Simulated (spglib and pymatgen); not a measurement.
# Sm(BIr)$_{2}$: one structure

```yaml
crystal:
  lattice:
    - [0.00000, 4.67790, 5.36559]
    - [2.96767, 0.00000, 5.36559]
    - [2.96767, 4.67790, 0.00000]
  atoms:
    - { symbol: Sm, position: [0.50000, 0.50000, 0.50000] }
    - { symbol: Sm, position: [0.75000, 0.75000, 0.75000] }
    - { symbol: B, position: [0.17932, 0.82068, 0.17932] }
    - { symbol: B, position: [0.82068, 0.17932, 0.82068] }
    - { symbol: B, position: [0.07068, 0.42932, 0.07068] }
    - { symbol: B, position: [0.42932, 0.07068, 0.42932] }
    - { symbol: Ir, position: [0.87117, 0.87117, 0.12883] }
    - { symbol: Ir, position: [0.12883, 0.12883, 0.87117] }
    - { symbol: Ir, position: [0.37883, 0.37883, 0.12117] }
    - { symbol: Ir, position: [0.12117, 0.12117, 0.37883] }
```

Task: Give the reciprocal lattice vectors (with 2π) and the volume of the Brillouin zone.

Result: rows in 1/Å:
```
-1.0586   0.6716   0.5855
 1.0586  -0.6716   0.5855
 1.0586   0.6716  -0.5855
```

Zone volume 1.665 Å⁻³.

Task: Reduce the Γ-centred 5×5×5 Monkhorst–Pack mesh by symmetry and time reversal: how many points are left?

Result: 27 of 125.

The structure is the DFT-relaxed one (GGA, GGA+U or r2SCAN) of Materials Project entry mp-1079428. (spglib and pymatgen; tolerance 0.01 Å.)
